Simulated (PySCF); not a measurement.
Gas-phase reaction: borazine + 3 H → 3 B + 3 NH3

Method: PySCF energies plus ideal-gas RRHO corrections (1 bar). † marks an energy on the PBE0/def2-TZVP geometry and frequencies; other levels use their own. MP2 freezes the core. Open shells (unrestricted): H (multiplicity 2), B (multiplicity 2, electronic degeneracy 6); the rest are closed-shell singlets. Spin-orbit splitting is ignored; it lowers the true energy and changes the entropy of B. B3LYP is the form with VWN-RPA correlation. MP2 isn't extrapolated to the basis-set limit; its ΔH°(298 K) is 1617.1 kJ in def2-SVP and 1508.6 kJ in def2-TZVPP. The harmonic model lacks anharmonicity and excited electronic states, which grow with temperature; levels with a mode under 35 cm⁻¹ are left out.

| level | ΔE electronic, kJ | ΔH°(298 K), kJ | ΔS°(298 K), J/K | ΔG°(1400 K), kJ |
|---|---|---|---|---|
| B3LYP/def2-TZVP† | 1395 | 1435 | 406 | 893 |
| M06-2X/def2-TZVP† | 1478 | 1518 | 406 | 976 |
| MP2/def2-TZVPP† | 1469 | 1509 | 406 | 967 |
| PBE/def2-TZVP† | 1487 | 1527 | 406 | 985 |
| PBE0/def2-TZVP | 1482 | 1522 | 406 | 980 |
| r2SCAN/def2-TZVP† | 1479 | 1518 | 406 | 977 |
ΔH° is lowest at B3LYP/def2-TZVP† and highest at PBE/def2-TZVP†. No reference value is set beside these.
